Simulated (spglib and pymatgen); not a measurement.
Total pair distribution g(r) of the ideal crystal, all pairs weighted alike, broadened by a Gaussian of σ = 0.08 Å:

```
r (Å) | g(r)
      1.7 |  0.00
      1.8 |  0.04
      1.9 | ###### 0.56
      2.0 | #################### 1.91
      2.1 | ############## 1.37
      2.2 | ### 0.25
      2.3 | ###### 0.56
      2.4 | ############### 1.43
      2.5 | ######## 0.77
      2.6 | # 0.09
      2.7 | ## 0.20
      2.8 | ############## 1.34
      2.9 | ##################### 1.95
      3.0 | ############ 1.18
      3.1 | ############################## 2.85
      3.2 | ############################# 2.80
      3.3 | ############ 1.10
      3.4 | ############### 1.45
      3.5 | ######## 0.80
      3.6 | # 0.10
      3.7 | ### 0.26
      3.8 | ############# 1.23
      3.9 | ############# 1.28
      4.0 | ##### 0.45
      4.1 | ### 0.24
      4.2 | # 0.07
      4.3 | ### 0.26
      4.4 | ############## 1.32
      4.5 | ############### 1.45
      4.6 | #### 0.34
      4.7 | ## 0.15
      4.8 | ########## 0.91
      4.9 | ################## 1.69
      5.0 | ################ 1.55
      5.1 | ############# 1.28
      5.2 | ########## 0.91
      5.3 | ################ 1.55
      5.4 | ######################## 2.32
      5.5 | ########################## 2.42
      5.6 | ################ 1.51
      5.7 | ###### 0.55
      5.8 | # 0.06
      5.9 |  0.00
      6.0 |  0.00
```

**Question.** Which structure gives this pair distribution?
A. Rb2TlRuF6, Fm-3m (No. 225), a = b = c = 9.3219 Å, α = β = γ = 90.00°
B. Rb2CoAgF6, Fm-3m (No. 225), a = b = c = 8.6037 Å, α = β = γ = 90.00°
C. RbGaAgF6, Pnma (No. 62), a = 7.2587 Å, b = 7.6643 Å, c = 10.6006 Å, α = β = γ = 90.00°
D. Rb2AgRuF6, Fm-3m (No. 225), a = b = c = 8.9013 Å, α = β = γ = 90.00°

**Answer.** D, Rb2AgRuF6, Fm-3m (No. 225), a = b = c = 8.9013 Å, α = β = γ = 90.00°

Other candidates: RbGaAgF6, DFT-relaxed, Materials Project mp-1209226; Rb2CoAgF6, DFT-relaxed, Materials Project mp-1110611; Rb2TlRuF6, DFT-relaxed, Materials Project mp-1113854.

Coordinates from mp-1110601 of the Materials Project (computed, not measured). By spglib and pymatgen, symprec 0.01 Å.
